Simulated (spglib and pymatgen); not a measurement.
CrP2S7: monoclinic, a = 8.5761 Å, b = 9.4829 Å, c = 6.5354 Å, α = 90.00°, β = 97.23°, γ = 90.00°.

Task: Compute d for (-2 -1 3) and (0 2 -1) and their interplanar angle.

Result: d(-2 -1 3) = 1.988 Å, d(0 2 -1) = 3.827 Å, angle between normals 132.6°; both lie in the zone [-5 -2 -4].

Task: Give the spacings of the planes (-1 2 -1) and (131) and the angle between them.

Result: d(-1 2 -1) = 3.397 Å, d(131) = 2.651 Å, angle between normals 77.2°; both lie in the zone [1 0 -1].

Task: Give the spacings of the planes (-1 1 2) and (223) and the angle between them.

Result: d(-1 1 2) = 3.002 Å, d(223) = 1.712 Å, angle between normals 44.1°; both lie in the zone [-1 7 -4].

Coordinates from mp-768680 of the Materials Project (computed, not measured). (spglib and pymatgen; tolerance 0.01 Å.)
